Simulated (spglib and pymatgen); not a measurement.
A powder of Ti3Pb is hexagonal.

Simulated powder pattern, Cu Kα, λ = 1.54184 Å (kinematic, ideal powder, no thermal factors, no anomalous dispersion; the 18 strongest lines at most, above 1 %, up to 2θ = 90°):

```
2θ (°)  I/Imax (%)
------  ----------
17.19           22
25.33           67
30.01           29
34.79           24
37.43           26
39.67          100
48.70           16
50.53           20
52.02           15
60.52          6.9
62.37           17
66.93          6.6
68.44          9.9
69.02           19
75.06           19
76.50           14
77.06          6.5
84.30          6.5
```

**Question.** Index the lines and give the lattice centring and cell parameters.

**Answer.** Centring P, a = 5.955 Å, b = 5.955 Å, c = 4.806 Å, α = 90.00°, β = 90.00°, γ = 120.00°. Lines: 17.19° (1 0 -1 0), 25.33° (1 0 -1 1), 30.01° (1 1 -2 0), 34.79° (2 0 -2 0), 37.43° (0002), 39.67° (2 0 -2 1), 48.70° (1 1 -2 2), 50.53° (2 1 -3 1), 52.02° (2 0 -2 2), 60.52° (1 0 -1 3), 62.37° (2 2 -4 0), 66.93° (3 0 -3 2), 68.44° (3 1 -4 1), 69.02° (2 0 -2 3), 75.06° (2 2 -4 2), 76.50° (4 0 -4 1), 77.06° (2 1 -3 3), 84.30° (3 2 -5 1). The structure behind the pattern has space group P6₃/mmc (No. 194); the lines alone need not fix it.

The structure is the DFT-relaxed one (GGA, GGA+U or r2SCAN) of Materials Project entry mp-866184. (spglib and pymatgen; tolerance 0.01 Å.)
